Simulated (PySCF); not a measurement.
(Z)-pent-2-enenitrile (C₅H₇N), SMILES CC/C=C\C#N. Heavy atoms are numbered as in [CH3:1][CH2:2]/[CH:3]=[CH:4]\[C:5]#[N:6]. Hydrogens are named by the atom that carries them.

Geometry: B3LYP-D3(BJ)/def2-SVP. The values are those of a single conformer.

Calculation: PBE0/def2-TZVP (PySCF).

ESP charges are fitted to the potential on shells at 1.4 to 2.0 van der Waals radii. Atomic charges (e), one atom of each kind:

```tsv
atom	IAO	Mulliken	meta-Löwdin	Löwdin	ESP fit
C1 (CH3)	-0.42	-0.39	-0.33	-0.31	-0.38
C2 (CH2)	-0.27	-0.15	-0.20	-0.27	0.24
C3 (CH)	-0.07	-0.10	-0.04	-0.11	-0.13
C4 (CH)	-0.22	(withheld)	-0.18	-0.17	-0.44
C5	0.14	(withheld)	0.10	-0.19	0.48
N6	-0.25	(withheld)	-0.23	0.06	-0.49
H on C1	0.15	0.14	0.12	0.13	0.12
H on C2	0.16	(withheld)	0.13	0.15	0.03
H on C3	0.16	(withheld)	0.13	0.15	0.15
H on C4	0.18	0.15	0.15	0.17	0.23
```

Q: Complete the blanks. (The exact figures need the calculation; the answer reports its results.)

A: 
- C4 (CH), Mulliken: -0.07
- C5, Mulliken: -0.21
- N6, Mulliken: -0.02
- H on C2, Mulliken: 0.14
- H on C3, Mulliken: 0.13

Q: Give the Mayer and Wiberg (Löwdin basis) orders of the bonds. (The exact figures need the calculation; the answer reports its results.)

A: 
| bond | Mayer | Wiberg |
|---|---|---|
| C1–C2 | 0.98 | 1.27 |
| C2–C3 | 1.01 | 1.24 |
| C3–C4 | 1.86 | 1.94 |
| C4–C5 | 1.04 | 1.34 |
| C5–N6 | 3.01 | 3.27 |
